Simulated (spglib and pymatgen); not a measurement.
Sr(AlGe)$_{2}$: a form to analyse

This cell was written in a non-standard basis with a shifted origin.

```cif
data_Al2Ge2Sr
_chemical_formula_sum 'Al2 Ge2 Sr1'
_space_group_name_H-M_alt 'P 1'
_space_group_IT_number 1
_cell_length_a 8.58415
_cell_length_b 4.22796
_cell_length_c 8.58415
_cell_angle_alpha 104.257
_cell_angle_beta 50.497
_cell_angle_gamma 60.493
loop_
_space_group_symop_operation_xyz
  'x, y, z'
loop_
_atom_site_label
_atom_site_type_symbol
_atom_site_fract_x
_atom_site_fract_y
_atom_site_fract_z
_atom_site_occupancy
Al1 Al 0.23179 0.79848 0.30409 1
Al2 Al 0.31736 0.04624 0.97076 1
Ge1 Ge 0.88196 0.14831 0.30409 1
Ge2 Ge 0.66719 0.69641 0.97076 1
Sr1 Sr 0.27457 0.42236 0.63742 1
```

Q: Reduce this cell to its standard setting and name the space group.

A: Trigonal, point group -3m, Pearson symbol hP5; the primitive cell holds 5 atoms. Sites, in one of the equivalent choices of origin:

Space group P-3m1 (No. 164); a = b = 4.2280 Å, c = 7.4707 Å, α = β = 90.00°, γ = 120.00°

| atom | site | symmetry | x | y | z |
|---|---|---|---|---|---|
| Sr | 1a | -3m. | 0.0000 | 0.0000 | 0.0000 |
| Al | 2d | 3m. | 0.6667 | 0.3333 | 0.3761 |
| Ge | 2d | 3m. | 0.3333 | 0.6667 | 0.2741 |

Coordinates from mp-1070483 of the Materials Project (computed, not measured). Analysis: spglib and pymatgen, 0.01 Å.
